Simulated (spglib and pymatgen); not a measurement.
# Eu2Si4Pd3Au in P-4m2

Space group P-4m2 (No. 115); a = 4.282 Å, b = 4.282 Å, c = 9.946 Å, α = 90.00°, β = 90.00°, γ = 90.00°

```
atom  site  symmetry       x       y       z
----  ----  --------  ------  ------  ------
Eu      2g      2mm.  0.0000  0.5000  0.2519
Si      2g      2mm.  0.5000  0.0000  0.1360
Si      2g      2mm.  0.5000  0.0000  0.3732
Pd      1d      -4m2  0.0000  0.0000  0.5000
Pd      1a      -4m2  0.0000  0.0000  0.0000
Pd      1c      -4m2  0.5000  0.5000  0.5000
Au      1b      -4m2  0.5000  0.5000  0.0000
```

Question: List all atoms of the conventional cell.

Answer: 10 atoms, in fractional coordinates:

| atom | x | y | z |
|---|---|---|---|
| Eu | 0.0000 | 0.5000 | 0.2519 |
| Eu | 0.5000 | 0.0000 | 0.7481 |
| Si | 0.0000 | 0.5000 | 0.8640 |
| Si | 0.5000 | 0.0000 | 0.1360 |
| Si | 0.0000 | 0.5000 | 0.6268 |
| Si | 0.5000 | 0.0000 | 0.3732 |
| Pd | 0.0000 | 0.0000 | 0.5000 |
| Pd | 0.0000 | 0.0000 | 0.0000 |
| Pd | 0.5000 | 0.5000 | 0.5000 |
| Au | 0.5000 | 0.5000 | 0.0000 |

Structure: Materials Project mp-1225277, relaxed with DFT. Analysis: spglib and pymatgen, 0.01 Å.
